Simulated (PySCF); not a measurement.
Gas-phase reaction: 2 InH + 6 F ⇌ 2 InF3 + H2

Computed with PySCF and rigid-rotor harmonic-oscillator thermochemistry at 1 bar. † marks an energy on the PBE0/def2-TZVP geometry and frequencies. MP2 and CCSD(T) freeze the core. Open shells (unrestricted): F (multiplicity 2, electronic degeneracy 6); the rest are closed-shell singlets. Spin-orbit splitting is ignored; it lowers the true energy and changes the entropy of F. B3LYP is the form with VWN-RPA correlation. In: scalar-relativistic def2 core potential, no spin-orbit coupling. InH: computed as isolated molecules; such fragments, hydroxides, amides, oligomers or adducts are transient or little studied in the gas. MP2 isn't extrapolated to the basis-set limit; its ΔH°(298 K) is -2365.0 kJ in def2-SVP and -2445.4 kJ in def2-TZVPP. CCSD(T) isn't extrapolated to the basis-set limit; its ΔH°(298 K) is -2145.4 kJ in def2-SVP and -2264.1 kJ in def2-TZVPP. The harmonic model lacks anharmonicity and excited electronic states, which grow with temperature; levels with a mode under 35 cm⁻¹ are left out.

```
level                ΔE electronic, kJ  ΔH°(298 K), kJ  ΔS°(298 K), J/K  ΔG°(1000 K), kJ
-------------------  -----------------  --------------  ---------------  ---------------
B3LYP/def2-TZVP†                 -2275           -2252             -628            -1621
BLYP/def2-TZVP†                  -2352           -2330             -628            -1698
CCSD(T)/def2-TZVPP†              -2287           -2264             -628            -1633
M06-2X/def2-TZVP†                -2382           -2359             -628            -1728
MP2/def2-SVP†                    -2388           -2365             -628            -1734
PBE/def2-TZVP†                   -2437           -2414             -628            -1783
PBE0/def2-SVP†                   -2214           -2191             -628            -1560
ωB97M-V/def2-TZVP†               -2350           -2327             -628            -1696
ωB97X-V/def2-TZVP†               -2374           -2351             -628            -1719
```
ΔH° is lowest at PBE/def2-TZVP† and highest at PBE0/def2-SVP†. No reference value is set beside these.
